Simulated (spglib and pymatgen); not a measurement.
## La3Ni3Bi4 in I-43d

Space group I-43d (No. 220); a = b = c = 9.954 Å, α = β = γ = 90.00°

| atom | site | symmetry | x | y | z |
|---|---|---|---|---|---|
| La | 12b | -4.. | 0.1250 | 0.5000 | 0.2500 |
| Ni | 12a | -4.. | 0.0000 | 0.2500 | 0.3750 |
| Bi | 16c | .3. | 0.1748 | 0.1748 | 0.1748 |

Problem. Decompose the zone-centre vibrations into irreducible representations and say which are IR or Raman active.

Solution. Point group -43m, 20 atoms in the primitive cell, 60 modes. Γ = A1 + 3A2 + 4E + 7T1 + 9T2. Acoustic: T2. IR active: 8T2. Raman active: A1 + 4E + 8T2. Silent: 3A2 + 7T1. (Labels as in phonopy's character tables, standard setting.)

Coordinates from mp-1211407 of the Materials Project (computed, not measured). By spglib and pymatgen, symprec 0.01 Å.
